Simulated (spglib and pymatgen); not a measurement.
Space group Pm-3m (No. 221); a = 4.4957 Å, b = 4.4957 Å, c = 4.4957 Å, α = 90.00°, β = 90.00°, γ = 90.00°

```tsv
atom	site	symmetry	x	y	z
Sc	1a	m-3m	0.0000	0.0000	0.0000
In	3c	4/mm.m	0.0000	0.5000	0.5000
```

How many optical modes are there at Γ, of which symmetry, and which show in IR and Raman spectra?

Point group m-3m, 4 atoms in the primitive cell, 12 modes. Γ = 3T1u + T2u. Acoustic: T1u. IR active: 2T1u. Raman active: none. Silent: T2u. (Labels as in phonopy's character tables, standard setting.)

Structure: Materials Project mp-20539, relaxed with DFT. Worked out with spglib and pymatgen to 0.01 Å.
